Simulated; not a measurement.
# Straining HfS2 (1T monolayer): density functionals against G0W0, part 5 of 5

Aim: how the gap of HfS2 (1T monolayer) follows strain, by a semilocal functional, a hybrid and G0W0.

A semilocal functional, HSE06 and G0W0, plane waves, PAW. Known limits of the many-body steps: not at the basis limit; coarse mesh for a sheet; no spin-orbit coupling; bindings not settled in the k mesh.

So far. Step 28 (Uniaxial along y +0.5 %: G0W0): The gap on the mesh goes from 1.33 eV to 2.53 eV, a correction of +1.20 eV. Between the two edge states, bare exchange in place of the xc potential would open the gap by 6.67 eV, and correlation takes back 5.47 eV. Step 29 (Uniaxial along y +0.5 %: excitons): The lowest singlet stands at 2.525 eV, 0.821 eV under the least direct gap on its mesh.

## 30. Uniaxial along y +0.5 %: PBE+SOC

This step: DFT, PBE with spin-orbit coupling, plane waves, PAW; PAW set soft_1.

File input.yaml:

```yaml
crystal:
  lattice:
    - [3.6557486414, 0.0, 0.0]
    - [-1.8278743207, 3.1818010493, 0.0]
    - [0.0, 0.0, 29.0]
  atoms:
    - { symbol: Hf, position: [0.0, 0.0, 0.5] }
    - { symbol: S, position: [0.3330282652, 0.6660565305, 0.5496455926] }
    - { symbol: S, position: [0.6669717348, 0.3339434695, 0.4503544074] }
  periodic: [true, true, false]
kpoints:
  mp_grid: { grid: [6, 6, 1] }
  band_path:
    path: [[0.0, 0.0, 0.0], [0.5, 0.0, 0.0], [0.3333333333, 0.3333333333, 0.0]]
    npoints: 1
hamiltonian:
  xc: pbe
  pseudopotentials: { kind: paw_fr, paw: { folder: soft_1 } }
scf:
  occupations: { method: fermi_dirac, width: 0.02 }
  n_extra_bands: 10
magnetization:
  noncollinear: true
  spin_orbit: true
output:
  eigenvalues: true
  forces: true
  stress: true
  write_density: true
  write_potential: true
  elf: true
  volumetric_format: npy
```

On the command line:

```console
$ dft run input.yaml --threads 2 --pin off --max-ram 73728MiB --backend cuda --events-out ev --progress --plain --runs-dir out --devices 1 --max-vram 13GiB
```

Numbers of over 12 decimals in the logs are rounded to 6 here.

Output:

```text
[...]
GPUs: using 1 of 1 available (devices: 1).
[...]
GPU FFT provider: cuFFT
GPU libraries: cuBLAS 13.8.2, cuFFT 12.4.0, cuSOLVER 12.3.4
Crystal: 3 atoms, lattice volume = 337.324 Å³
Basis set: ecut = 420 eV, 6521 PW (Γ), exchange–correlation on 50×50×400 points (8 copies of the dense FFT grid, shifted against one another)
[...]
k-point 1: bands = [... 34 lower, -6.9949, -6.9949, -6.8194, -6.8194, -4.4711, -4.4711, -3.6070, -3.6070, ... 6 higher]
  k-point 2: bands = [... 34 lower, -7.4594, -7.4594, -7.2013, -7.2013, -4.9161, -4.9161, -2.7676, -2.7676, ... 6 higher]
  k-point 12: bands = [... 34 lower, -8.3151, -8.3151, -7.5741, -7.5741, -4.2300, -4.2300, -2.9417, -2.9417, ... 6 higher]
[key lines of the parts left out:]
SCF converged after 9 iterations
Magnetization: |M| = 0.0000 μB,  M = (+0.0000, +0.0000, +0.0000) μB
Free energy (F): -17549.691201 eV
Fermi energy:    -5.728931 eV
P = ½ c Tr σ = -0.3272 N/m
```

Elapsed: 8.9 s, on 1 × NVIDIA H100 80GB HBM3 (shared by 6 runs) with 2 threads of AMD EPYC 7R13 (Zen 3), shared host; peak memory 1.2 GiB; 13 s of CPU time.

This step gave:

```yaml
gap: 1.279 eV
valence_top_at: Γ
conduction_bottom_at: k = (0.000, -0.500, 0.000)
least_direct_gap: 1.972 eV
ionisation_potential_top_face: 6.359 eV
electron_affinity_top_face: 5.080 eV
```

The gap stands −0.05 eV against PBE.

## 31. Uniaxial along y +0.5 %: HSE06

This step: DFT, HSE06, plane waves, PAW; PAW set soft_1.

input.yaml, the sections that differ from step 30:

```yaml
hamiltonian:
  xc: hse06
  pseudopotentials: { kind: paw, paw: { folder: soft_1 } }
scf:
  occupations: { method: fixed }
  n_extra_bands: 5
output:
  eigenvalues: true
  write_density: true
  write_potential: true
  elf: true
  volumetric_format: npy
# crystal, kpoints: as in step 30
# magnetization: removed
```

Output:

```text
[...]
GPUs: using 1 of 1 available (devices: 1).
[...]
GPU FFT provider: cuFFT
GPU libraries: cuBLAS 13.8.2, cuFFT 12.4.0, cuSOLVER 12.3.4
Crystal: 3 atoms, lattice volume = 337.324 Å³
Basis set: ecut = 420 eV, 6521 PW (Γ)
Bands: 24, of which v1, the nominal top of the filled ones, is band 19 counted from 1 (18 counted from 0)
Symmetry: 4 space group operations
[...]
k-points: 13 of 36
[...]
k-point 0: bands = [... 15 lower, -9.9444, -7.9301, -7.0999, -7.0714, -4.0663, -4.0218, -3.1860, -0.8381, ... 1 higher]
  k-point 1: bands = [... 15 lower, -9.7921, -8.6512, -7.6510, -7.5394, -4.1954, -3.2277, -2.6558, -1.2101, ... 1 higher]
  k-point 2: bands = [... 15 lower, -9.7274, -9.6365, -8.2016, -7.9660, -4.6984, -2.2480, -1.9881, -0.3814, ... 1 higher]
  k-point 12: bands = [... 15 lower, -9.7521, -9.3610, -9.1806, -8.3748, -3.9580, -2.4967, -1.8606, -0.5245, ... 1 higher]
  the weakly bound empty levels are not read free of the cell's end (exact_exchange)
[key lines of the parts left out:]
Free energy (F): -17532.679894 eV
Fermi energy:    -7.071357 eV
```

Run time: 24 s. Hardware: 1 × NVIDIA H100 80GB HBM3 (shared by 6 runs) with 2 threads; peak memory 1.3 GiB.

This step gave:

* gap: 2.182 eV
* valence top at: Γ
* conduction bottom at: k = (0.000, -0.500, 0.000)
* least direct gap: 3.005 eV
* ionisation potential (top face): 7.071 eV
* electron affinity (top face): 4.889 eV

The gap stands +0.85 eV against PBE.

## 32. Gaps under strain

Gaps in eV; G0W0 is the start's gap plus the shift on one mesh and one count of bands for all cells.

```
                 strain   PBE  G0W0@PBE  PBE+SOC  HSE06  change, PBE  change, G0W0@PBE  change, PBE+SOC  change, HSE06
             unstrained  1.32      2.50     1.25   2.17            -                 -                -              -
   biaxial in xy +4.0 %  1.74      3.04     1.67   2.64       +0.423            +0.541           +0.416         +0.473
   biaxial in xy +1.5 %  1.49      2.73     1.42   2.36       +0.173            +0.226           +0.170         +0.193
uniaxial along x +2.0 %  1.38      2.60     1.35   2.24       +0.062            +0.095           +0.095         +0.071
uniaxial along y +0.5 %  1.33      2.53     1.28   2.18       +0.015            +0.024           +0.027         +0.017
```

Excitons, in eV (not settled in the k mesh, so the changes mean more than the values):

```
                 strain  direct gap  lowest singlet  binding
             unstrained       3.367           2.536    0.832
   biaxial in xy +4.0 %       3.500           2.479    1.021
   biaxial in xy +1.5 %       3.439           2.546    0.893
uniaxial along x +2.0 %       3.281           2.464    0.817
uniaxial along y +0.5 %       3.345           2.525    0.821
```

## 33. Outcome

| Property | Result |
| --- | --- |
| unstrained | PBE 1.32, G0W0@PBE 2.50, PBE+SOC 1.25, HSE06 2.17 eV |
| biaxial in xy +4.0 % | PBE 1.74, G0W0@PBE 3.04, PBE+SOC 1.67, HSE06 2.64 eV |
| biaxial in xy +1.5 % | PBE 1.49, G0W0@PBE 2.73, PBE+SOC 1.42, HSE06 2.36 eV |
| uniaxial along x +2.0 % | PBE 1.38, G0W0@PBE 2.60, PBE+SOC 1.35, HSE06 2.24 eV |
| uniaxial along y +0.5 % | PBE 1.33, G0W0@PBE 2.53, PBE+SOC 1.28, HSE06 2.18 eV |

**Reading.** Biaxial in xy +4.0 %: the G0W0@PBE gap changes by +0.54 eV. Biaxial in xy +1.5 %: the G0W0@PBE gap changes by +0.23 eV. Uniaxial along x +2.0 %: the G0W0@PBE gap changes by +0.10 eV. Uniaxial along y +0.5 %: the G0W0@PBE gap changes by under 0.03 eV, which these settings can't resolve. The slope for biaxial xy strain is +0.135 eV for each per cent, between unstrained and biaxial in xy +4.0 %. The slope for uniaxial x strain is +0.048 eV for each per cent, between unstrained and uniaxial along x +2.0 %. PBE misses the unstrained G0W0@PBE gap by −1.19 eV but its changes by 0.118 eV at most. PBE+SOC misses the unstrained G0W0@PBE gap by −1.25 eV but its changes by 0.126 eV at most. HSE06 misses the unstrained G0W0@PBE gap by −0.34 eV but its changes by 0.068 eV at most. Levels are read on the mesh, at the zone's corners and at the band edges found on the unstrained path, so a valley that moves off them is missed. The count of screening plane waves jumps between cells, which leaves noise of a few hundredths of an eV in G0W0. The mesh in the plane is coarse for a sheet; gap and any exciton binding can still move on denser ones. The many-body steps are scalar-relativistic: spin-orbit coupling is not in them.

[Paths, hosts, dates, memory and timing lines, banners, echoed tables and standing remarks are left out of the program output.]

[Logs are printed without paths, hosts, clocks, repeated set-up lines and the standing remarks that a program may print on its own settings, such as how far it seeks lower states.]

[Runs of the session that timed out or met a known fault of the program may be left out.]

[Cells called generated may have been cut or substituted from an entry of the Crystallography Open Database or the Materials Project.]

[Hosts, paths, dates, database ids (printed as entryN), source tags and the programs' standing remarks are cut or masked in the printed files.]
